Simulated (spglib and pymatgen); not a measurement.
The cell below is in an arbitrary setting: basis, origin, orientation and order of atoms are not standard.

```
Sr4Cl6O
1.0
    9.50175     0.00000     0.00000
   -4.75088     8.22876     7.23811
    9.50175     0.00000     7.23811
Cl O Sr
12 2 8
Direct
  0.39979   0.70236   0.85638
  0.55424   0.27958   0.27916
  0.15539   0.09511   0.28525
  0.89979   0.84328   0.21546
  0.75644   0.09511   0.28525
  0.55435   0.49407   0.88629
  0.05435   0.02775   0.85261
  0.47701   0.42051   0.63823
  0.25644   0.62879   0.25157
  0.05424   0.42051   0.63823
  0.97701   0.70236   0.85638
  0.65539   0.02775   0.85261
  0.76302   0.22810   0.54463
  0.26302   0.89477   0.37796
  0.43661   0.22810   0.87104
  0.77765   0.16806   0.99999
  0.86770   0.36475   0.30330
  0.36770   0.75812   0.40993
  0.93661   0.89477   0.70437
  0.95776   0.75812   0.40993
  0.27765   0.36475   0.30330
  0.45776   0.95480   0.71325
```

Q: Find the space group, the conventional cell and the occupied Wyckoff positions.

A: Hexagonal, point group 6mm, Pearson symbol hP22; the primitive cell holds 22 atoms. Sites, in one of the equivalent choices of origin:

Space group P6₃mc (No. 186); a = 9.5018 Å, b = 9.5018 Å, c = 7.2381 Å, α = 90.00°, β = 90.00°, γ = 120.00°

| atom | site | symmetry | x | y | z |
|---|---|---|---|---|---|
| Sr | 6c | .m. | 0.3934 | 0.1967 | 0.3951 |
| Sr | 2b | 3m. | 0.3333 | 0.6667 | 0.3262 |
| Cl | 6c | .m. | 0.1409 | 0.2819 | 0.2858 |
| Cl | 6c | .m. | 0.5337 | 0.0674 | 0.1075 |
| O | 2b | 3m. | 0.6667 | 0.3333 | 0.4998 |

Coordinates from mp-23321 of the Materials Project (computed, not measured). (spglib and pymatgen; tolerance 0.01 Å.)
